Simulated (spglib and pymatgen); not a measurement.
**CuAs2 in Pnnm**

```cif
data_As4Cu2
_chemical_formula_sum 'Cu2 As4'
_space_group_name_H-M_alt 'Pnnm'
_space_group_IT_number 58
_space_group_name_Hall '-P 2 2n'
_cell_length_a 4.80597
_cell_length_b 5.96061
_cell_length_c 3.82072
_cell_angle_alpha 90.000
_cell_angle_beta 90.000
_cell_angle_gamma 90.000
loop_
_atom_site_label
_atom_site_type_symbol
_atom_site_symmetry_multiplicity
_atom_site_Wyckoff_symbol
_atom_site_fract_x
_atom_site_fract_y
_atom_site_fract_z
_atom_site_occupancy
Cu1 Cu 2 a 0.00000 0.00000 0.00000 1
As1 As 4 g 0.20597 0.37462 0.00000 1
```

### Question
Describe the stacking of atomic layers parallel to (110) and the surface mesh of an ideal cut.

### Answer
Surface mesh 3.821 Å × 7.657 Å, angle 90.0°, area 29.25 Å². The stacking repeats (up to a lateral shift) every 3.741 Å. Layers (atoms within 0.1 Å grouped), per mesh:

```csv
layer,height (Å),atoms,gap to next (Å)
1,0.00,As,0.60
2,0.60,As,0.94
3,1.54,As,0.63
4,2.17,Cu2,0.63
5,2.80,As,0.94
```

Structure: Materials Project mp-21859, relaxed with DFT. By spglib and pymatgen, symprec 0.01 Å.
